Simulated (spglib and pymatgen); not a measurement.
Given:

```cif
data_Mn6O20Se6
_chemical_formula_sum 'Mn6 Se6 O20'
_space_group_name_H-M_alt 'P 1'
_space_group_IT_number 1
_cell_length_a 8.49505
_cell_length_b 8.49505
_cell_length_c 9.68366
_cell_angle_alpha 116.727
_cell_angle_beta 116.727
_cell_angle_gamma 46.435
loop_
_space_group_symop_operation_xyz
  'x, y, z'
loop_
_atom_site_label
_atom_site_type_symbol
_atom_site_fract_x
_atom_site_fract_y
_atom_site_fract_z
_atom_site_occupancy
Mn1 Mn 0.50000 0.00000 0.50000 1
Mn2 Mn 0.00000 0.50000 0.50000 1
Mn3 Mn 0.61760 0.61760 0.08550 1
Mn4 Mn 0.38240 0.38240 0.91450 1
Mn5 Mn 0.50000 0.00000 0.00000 1
Mn6 Mn 0.00000 0.50000 0.00000 1
Se1 Se 0.52860 0.52860 0.33450 1
Se2 Se 0.47140 0.47140 0.66550 1
Se3 Se 0.86410 0.86410 0.33130 1
Se4 Se 0.13590 0.13590 0.66870 1
Se5 Se 0.88860 0.88860 0.83030 1
Se6 Se 0.11140 0.11140 0.16970 1
O1 O 0.30590 0.30590 0.01600 1
O2 O 0.69410 0.69410 0.98400 1
O3 O 0.21670 0.21670 0.35030 1
O4 O 0.78330 0.78330 0.64970 1
O5 O 0.75140 0.75140 0.33140 1
O6 O 0.24860 0.24860 0.66860 1
O7 O 0.48480 0.48480 0.85790 1
O8 O 0.51520 0.51520 0.14210 1
O9 O 0.66790 0.05970 0.91950 1
O10 O 0.33210 0.94030 0.08050 1
O11 O 0.94030 0.33210 0.08050 1
O12 O 0.05970 0.66790 0.91950 1
O13 O 0.80440 0.40240 0.41020 1
O14 O 0.19560 0.59760 0.58980 1
O15 O 0.59760 0.19560 0.58980 1
O16 O 0.40240 0.80440 0.41020 1
O17 O 0.65030 0.05250 0.21550 1
O18 O 0.34970 0.94750 0.78450 1
O19 O 0.94750 0.34970 0.78450 1
O20 O 0.05250 0.65030 0.21550 1
```

### Question
Determine the space group and list the independent atoms.

### Answer
Monoclinic, point group 2/m, Pearson symbol mS64; the primitive cell holds 32 atoms. Sites, in one of the equivalent choices of origin:

Space group C2/m (No. 12); a = 15.6141 Å, b = 6.6979 Å, c = 9.6837 Å, α = 90.00°, β = 119.30°, γ = 90.00°

```csv
atom,site,symmetry,x,y,z
Mn,4f,-1,0.2500,0.2500,0.5000
Mn,4i,m,0.1176,0.5000,0.0855
Mn,4e,-1,0.2500,0.2500,0.0000
Se,4i,m,0.0286,0.5000,0.3345
Se,4i,m,0.1359,0.0000,0.6687
Se,4i,m,0.1114,0.0000,0.1697
O,4i,m,0.3059,0.0000,0.0160
O,4i,m,0.2167,0.0000,0.3503
O,4i,m,0.2486,0.0000,0.6686
O,4i,m,0.0152,0.5000,0.1421
O,8j,1,0.1362,0.1959,0.0805
O,8j,1,0.1034,0.2990,0.4102
O,8j,1,0.3514,0.2989,0.2155
```

Structure: Materials Project mp-28915, relaxed with DFT. (spglib and pymatgen; tolerance 0.01 Å.)
